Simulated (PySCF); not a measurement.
Highest occupied level (eV) of eight silicon and germanium compounds: PBE beside r2SCAN, computed with PySCF for isolated molecules in the bases named; differences from unrounded values. The eight are the first of their class met in an unordered collection, after screening for sound electronic states; none was chosen by its value. Each molecule has one DFT geometry for both levels.

```
molecule                                                                                                                     basis  r2SCAN         PBE  difference
-----------------------------------------------------------------------------------------------------------------------  ---------  ------  ----------  ----------
C3H6O2Si, SMILES C1(=O)[SiH2]O[C@@H]1C                                                                                   def2-TZVP   -5.84  (withheld)  (withheld)
C2H9ClOSi2, SMILES CCO[SiH2][SiH2]Cl                                                                                     def2-TZVP   -7.05  (withheld)  (withheld)
H8N2OSi2, SMILES N[SiH2][Si@@H](N)O                                                                                      def2-TZVP   -5.84       -5.58        0.26
Si(CCH)2(Cl)(H) (C₄H₃ClSi), SMILES C#C[SiH](Cl)C#C                                                                       def2-TZVP   -7.47       -7.23        0.24
C₃H₇FSi, SMILES FC1C[SiH2]C1                                                                                             def2-TZVP   -7.35       -7.06        0.29
C2H10O2Si2, SMILES O[SiH2]CC[SiH2]O                                                                                      def2-TZVP   -6.91       -6.62        0.30
C4H6OSi, SMILES O=C1CC=C[SiH2]1                                                                                          def2-TZVP   -5.54  (withheld)  (withheld)
Ge(OMe)(SiH3) (CH6GeOSi), SMILES C[O][Ge][SiH3] (connectivity only; charge and spin as stated), neutral, multiplicity 1  def2-TZVP   -5.54       -5.33        0.21
```

Problem. What belongs in the gaps? (The exact figures need the calculation; the answer reports its results.)

Solution. 
- C3H6O2Si, SMILES C1(=O)[SiH2]O[C@@H]1C, PBE: -5.62
- C3H6O2Si, SMILES C1(=O)[SiH2]O[C@@H]1C, difference: 0.22
- C2H9ClOSi2, SMILES CCO[SiH2][SiH2]Cl, PBE: -6.71
- C2H9ClOSi2, SMILES CCO[SiH2][SiH2]Cl, difference: 0.33
- C4H6OSi, SMILES O=C1CC=C[SiH2]1, PBE: -5.31
- C4H6OSi, SMILES O=C1CC=C[SiH2]1, difference: 0.24

PBE lies below r2SCAN in 0 and above it in 8 of the eight; the mean signed difference is 0.26 and the largest 0.33 eV.
